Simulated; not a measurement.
The gradient vanishes at this geometry of Al(Me)3(OH2).

```xyz
16

Al     0.1253    -0.1322    -0.0288
C      1.0994     1.3220    -0.9570
H      1.8331     0.9065    -1.6573
H      1.6715     1.9601    -0.2722
H      0.4499     1.9745    -1.5526
C      1.1091    -1.1962     1.3037
H      0.4433    -1.7865     1.9422
H      1.7270    -0.5760     1.9617
H      1.7870    -1.9073     0.8174
C     -1.3678    -1.0062    -0.9942
H     -0.9842    -1.7514    -1.7006
H     -1.9729    -0.3110    -1.5883
H     -2.0480    -1.5514    -0.3284
O     -1.0455     1.0902     1.1461
H     -1.9776     0.9493     0.9458
H     -0.8491     2.0156     0.9623
```
Charge 0, spin multiplicity 1.

A frequency calculation with PBE0/def2-TZVP, restricted follows. What does it show?

Minimum. Modes (cm⁻¹): 87, 96, 110, 111, 133, 143, 169, 175, 177, 331, 433, 486 (the lowest ones).
